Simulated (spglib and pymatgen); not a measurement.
The cell below is in an arbitrary setting: basis, origin, orientation and order of atoms are not standard.

```xyz
6
Lattice="-2.7166 -3.5702 0.9373 -4.3912 0.6923 1.1146 -0.9062 7.3746 -8.1508" Properties=species:S:1:pos:R:3 pbc="T T T"
Cu    -2.9112     0.2879     0.0529
Cu    -5.9072     1.7105    -3.2119
Nd    -3.1633     2.7578    -2.4746
Nd    -1.4208     6.0990    -7.1073
Sn    -5.7071     4.2867    -4.0238
Sn    -0.6892     1.2126    -1.1897
```

Problem. What is the symmetry of this crystal? Give space group, standard cell and sites.

Solution. Hexagonal, point group 6mm, Pearson symbol hP6; the primitive cell holds 6 atoms. Sites, in one of the equivalent choices of origin:

Space group P6₃mc (No. 186); a = b = 4.583 Å, c = 7.657 Å, α = β = 90.00°, γ = 120.00°

```csv
atom,site,symmetry,x,y,z
Nd,2a,3m.,0.0000,0.0000,0.4921
Cu,2b,3m.,0.6667,0.3333,0.2998
Sn,2b,3m.,0.3333,0.6667,0.2242
```

The structure is the DFT-relaxed one (GGA, GGA+U or r2SCAN) of Materials Project entry mp-20774. Worked out with spglib and pymatgen to 0.01 Å.
